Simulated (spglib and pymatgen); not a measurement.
Simulated powder pattern, Cu Kα, λ = 1.54184 Å (kinematic, ideal powder, no thermal factors, no anomalous dispersion; the 14 strongest lines at most, above 1 %, up to 2θ = 90°):

```json
[
 {"2θ (°)": "30.32", "I/Imax (%)": "71"},
 {"2θ (°)": "31.53", "I/Imax (%)": "30"},
 {"2θ (°)": "32.83", "I/Imax (%)": "23"},
 {"2θ (°)": "33.19", "I/Imax (%)": "100"},
 {"2θ (°)": "33.34", "I/Imax (%)": "18"},
 {"2θ (°)": "35.94", "I/Imax (%)": "76"},
 {"2θ (°)": "36.93", "I/Imax (%)": "67"},
 {"2θ (°)": "44.08", "I/Imax (%)": "20"},
 {"2θ (°)": "44.36", "I/Imax (%)": "21"},
 {"2θ (°)": "44.58", "I/Imax (%)": "24"},
 {"2θ (°)": "58.81", "I/Imax (%)": "17"},
 {"2θ (°)": "61.23", "I/Imax (%)": "17"},
 {"2θ (°)": "64.17", "I/Imax (%)": "15"},
 {"2θ (°)": "71.02", "I/Imax (%)": "16"}
]
```

**Question.** Which structure gives this pattern?
A. TmAu2, I4/mmm (No. 139), a = b = 3.6693 Å, c = 8.9397 Å, α = β = γ = 90.00°
B. Tm2Au, Pnma (No. 62), a = 6.9847 Å, b = 4.8686 Å, c = 8.7357 Å, α = β = γ = 90.00°
C. TmAu4, I4/m (No. 87), a = b = 6.7023 Å, c = 4.1605 Å, α = β = γ = 90.00°
D. TmS, Fm-3m (No. 225), a = b = c = 5.4067 Å, α = β = γ = 90.00°

**Answer.** B, Tm2Au, Pnma (No. 62), a = 6.9847 Å, b = 4.8686 Å, c = 8.7357 Å, α = β = γ = 90.00°

Other candidates: TmS, DFT-relaxed, Materials Project mp-1766; TmAu2, DFT-relaxed, Materials Project mp-560; TmAu4, DFT-relaxed, Materials Project mp-1068348.

The structure is the DFT-relaxed one (GGA, GGA+U or r2SCAN) of Materials Project entry mp-1095690. By spglib and pymatgen, symprec 0.01 Å.
